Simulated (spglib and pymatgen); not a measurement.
# Ag3Au: one structure

Space group I4/mmm (No. 139); a = 4.119 Å, b = 4.119 Å, c = 8.195 Å, α = 90.00°, β = 90.00°, γ = 90.00°

```
atom  site  symmetry       x       y       z
----  ----  --------  ------  ------  ------
Ag      4d      -4m2  0.0000  0.5000  0.2500
Ag      2b     4/mmm  0.0000  0.0000  0.5000
Au      2a     4/mmm  0.0000  0.0000  0.0000
```

Question: Compute the powder pattern for Co Kα radiation (λ = 1.79026 Å).

Answer: Simulated powder pattern, Co Kα, λ = 1.79026 Å (kinematic, ideal powder, no thermal factors, no anomalous dispersion; the 30 strongest lines at most, above 1 %, up to 2θ = 90°):

```json
[
 {"2θ (°)": "25.24", "I/Imax (%)": "2.5", "hkl": "(002)"},
 {"2θ (°)": "28.15", "I/Imax (%)": "7.9", "hkl": "(101)"},
 {"2θ (°)": "35.80", "I/Imax (%)": "2.2", "hkl": "(110)"},
 {"2θ (°)": "44.30", "I/Imax (%)": "100", "hkl": "(112)"},
 {"2θ (°)": "46.31", "I/Imax (%)": "2.3", "hkl": "(103)"},
 {"2θ (°)": "51.52", "I/Imax (%)": "32", "hkl": "(200)"},
 {"2θ (°)": "51.81", "I/Imax (%)": "16", "hkl": "(004)"},
 {"2θ (°)": "58.21", "I/Imax (%)": "1.3", "hkl": "(202)"},
 {"2θ (°)": "59.74", "I/Imax (%)": "2.4", "hkl": "(211)"},
 {"2θ (°)": "71.76", "I/Imax (%)": "1.5", "hkl": "(213)"},
 {"2θ (°)": "75.86", "I/Imax (%)": "10", "hkl": "(220)"},
 {"2θ (°)": "76.09", "I/Imax (%)": "21", "hkl": "(204)"}
]
```

Coordinates from mp-1183214 of the Materials Project (computed, not measured). By spglib and pymatgen, symprec 0.01 Å.
